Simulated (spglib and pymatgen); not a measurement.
Simulated powder pattern, Cu Kα, λ = 1.54184 Å (kinematic, ideal powder, no thermal factors, no anomalous dispersion; the 14 strongest lines at most, above 1 %, up to 2θ = 90°):

```json
[
 {"2θ (°)": "16.32", "I/Imax (%)": "12"},
 {"2θ (°)": "18.87", "I/Imax (%)": "2.9"},
 {"2θ (°)": "26.81", "I/Imax (%)": "100"},
 {"2θ (°)": "31.54", "I/Imax (%)": "4.0"},
 {"2θ (°)": "32.98", "I/Imax (%)": "13"},
 {"2θ (°)": "38.27", "I/Imax (%)": "37"},
 {"2θ (°)": "47.34", "I/Imax (%)": "40"},
 {"2θ (°)": "55.24", "I/Imax (%)": "23"},
 {"2θ (°)": "62.44", "I/Imax (%)": "19"},
 {"2θ (°)": "65.86", "I/Imax (%)": "4.1"},
 {"2θ (°)": "69.19", "I/Imax (%)": "7.2"},
 {"2θ (°)": "75.65", "I/Imax (%)": "21"},
 {"2θ (°)": "81.93", "I/Imax (%)": "3.3"},
 {"2θ (°)": "88.11", "I/Imax (%)": "11"}
]
```

To which candidate does the pattern belong?
(A) Cs2KAgF6, Fm-3m (No. 225), a = b = c = 9.4071 Å, α = β = γ = 90.00°
(B) Cs2AgMoF6, Fm-3m (No. 225), a = b = c = 9.1785 Å, α = β = γ = 90.00°
(C) K2AgRhF6, Fm-3m (No. 225), a = b = c = 8.7553 Å, α = β = γ = 90.00°

A, Cs2KAgF6, Fm-3m (No. 225), a = b = c = 9.4071 Å, α = β = γ = 90.00°

Other candidates: Cs2AgMoF6, DFT-relaxed, Materials Project mp-1113226; K2AgRhF6, DFT-relaxed, Materials Project mp-1111950.

Structure: Materials Project mp-13687, relaxed with DFT. Analysis: spglib and pymatgen, 0.01 Å.
